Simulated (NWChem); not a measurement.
Species: C$_{2}$H$_{8}$Si$_{2}$; SMILES C1C[SiH2][SiH2]1

```xyz
12

C      0.7436    -0.2468     1.2345
C     -0.7436     0.2468     1.2345
Si    -1.1694    -0.0711    -0.6192
Si     1.1694     0.0711    -0.6192
H      0.7799    -1.3279     1.4198
H      1.3721     0.2336     1.9927
H     -0.7799     1.3279     1.4198
H     -1.3721    -0.2336     1.9927
H     -2.0780     0.8983    -1.2966
H     -1.7027    -1.4446    -0.8539
H      1.7027     1.4446    -0.8539
H      2.0780    -0.8983    -1.2966
```
Atoms are numbered in this order, from 1.

Results from NWChem. The geometry was optimised at B3LYP/6-31G* (spherical d). Hybrids' shares of exact exchange are those that their runs print; pure functionals count as 0. The functionals differ in more than this share.

```csv
row,share of exact exchange,highest occupied level (eV)
PBE/def2-TZVP,0.00,-6.37
"LDA (Slater exchange, VWN5)/def2-TZVP",0.00,-6.46
TPSSh/def2-TZVP,0.10,-6.91
B3LYP/def2-TZVP,0.20,withheld
Hartree-Fock/def2-TZVP,1.00,-9.92
```

Task: Fit a straight line of the last column on the one before it, predict the withheld value, and compare with the run.

Result: 
1. Means of the 4 shown rows: x = 0.275, y = -7.415. Slope Σ(x − x̄)(y − ȳ)/Σ(x − x̄)² = -2.454/0.7075 = -3.469; intercept -6.461.
2. The shown rows scatter about the line by 0.069 (root mean square); the largest residual is -0.10, at TPSSh/def2-TZVP.
3. At x = 0.20 (B3LYP/def2-TZVP; inside the shown range) the line gives -7.15.
4. The run gives -7.24, -0.09 from the line, 1.3 times the scatter.
